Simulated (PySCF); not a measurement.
Gas-phase reaction: Ga2H6 + 2 HF → 2 GaF + 4 H2

Computed with PySCF and rigid-rotor harmonic-oscillator thermochemistry at 1 bar. † marks an energy on the PBE0/def2-TZVP geometry and frequencies; other levels use their own. MP2 and CCSD(T) freeze the core. All species are closed-shell singlets. Ga: all electrons, no relativistic terms. Ga2H6: computed as isolated molecules; such fragments, hydroxides, amides, oligomers or adducts are transient or little studied in the gas. MP2 isn't extrapolated to the basis-set limit; its ΔH°(298 K) is -75.2 kJ in def2-SVP and -54.9 kJ in def2-TZVPP. CCSD(T) isn't extrapolated to the basis-set limit; its ΔH°(298 K) is -84.3 kJ in def2-SVP and -54.6 kJ in def2-TZVPP. The harmonic model lacks anharmonicity and excited electronic states, which grow with temperature; levels with a mode under 35 cm⁻¹ are left out.

| level | ΔE electronic, kJ | ΔH°(298 K), kJ | ΔS°(298 K), J/K | ΔG°(1800 K), kJ |
|---|---|---|---|---|
| CCSD(T)/def2-SVP† | -53 | -84 | 333 | -696 |
| MP2/def2-SVP† | -44 | -75 | 333 | -687 |
| MP2/def2-TZVPP† | -24 | -55 | 333 | -666 |
| PBE/def2-SVP | -92 | -121 | 333 | -728 |
| PBE0/def2-QZVP† | -28 | -59 | 333 | -671 |
| PBE0/def2-SVP† | -31 | -62 | 333 | -673 |
ΔH° is lowest at PBE/def2-SVP and highest at MP2/def2-TZVPP†. No reference value is set beside these.
